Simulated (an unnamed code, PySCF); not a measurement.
C4H9O, SMILES [CH2]CCCO, multiplicity 2. Atoms are numbered in the order given.

```xyz
14

C     -1.9652     0.2903     0.9137
C     -1.4493    -0.3256    -0.3386
C      0.0391    -0.6851    -0.2925
C      0.9461     0.5340    -0.1755
O      2.3172     0.2009    -0.1904
H     -1.5850    -0.0377     1.8872
H     -2.8404     0.9453     0.9057
H     -1.6434     0.3424    -1.1993
H     -2.0230    -1.2507    -0.5684
H      0.2243    -1.3568     0.5693
H      0.3281    -1.2501    -1.1953
H      0.6704     1.1193     0.7280
H      0.7820     1.2000    -1.0403
H      2.4848    -0.3591     0.5787
```
Charge 0, spin multiplicity 2.

Coordinates come from a r2SCAN-D4/def2-SVP optimisation. The isomer is the one that the SMILES or the coordinates give; other isomers of the formula were not compared. One conformer was computed; it need not be the lowest.

Two levels are set side by side: PBE-D3(BJ)/def2-SVP (unnamed code) and r2SCAN-D4/def2-SVP (unnamed code). Each level has its own optimised geometry; the coordinates shown are those of the second. Frequencies come from the Hessian of PySCF at each geometry. Differences are taken from unrounded values.

```csv
quantity,r2SCAN-D4,PBE-D3(BJ),PBE-D3(BJ) minus r2SCAN-D4
mean bond length (Å),1.212,1.219,0.007
bond C1–C2 (Å),1.488,1.489,0.001
bond C2–C3 (Å),1.532,1.538,0.006
bond C3–C4 (Å),1.524,1.530,0.006
bond C4–O5 (Å),1.411,1.416,0.004
bond C1–H6 (Å),1.095,1.103,0.007
bond C1–H7 (Å),1.093,1.100,0.007
bond C2–H8 (Å),1.107,1.114,0.007
bond C2–H9 (Å),1.113,1.121,0.009
bond C3–H10 (Å),1.108,1.115,0.007
bond C3–H11 (Å),1.103,1.110,0.007
bond C4–H12 (Å),1.111,1.120,0.008
bond C4–H13 (Å),1.104,1.112,0.008
bond O5–H14 (Å),0.966,0.975,0.009
highest harmonic wavenumber (cm⁻¹),3818,3698,-120
mean harmonic wavenumber (cm⁻¹),1485,1445,-40
zero-point energy (kcal/mol),76.40,74.37,-2.03
```
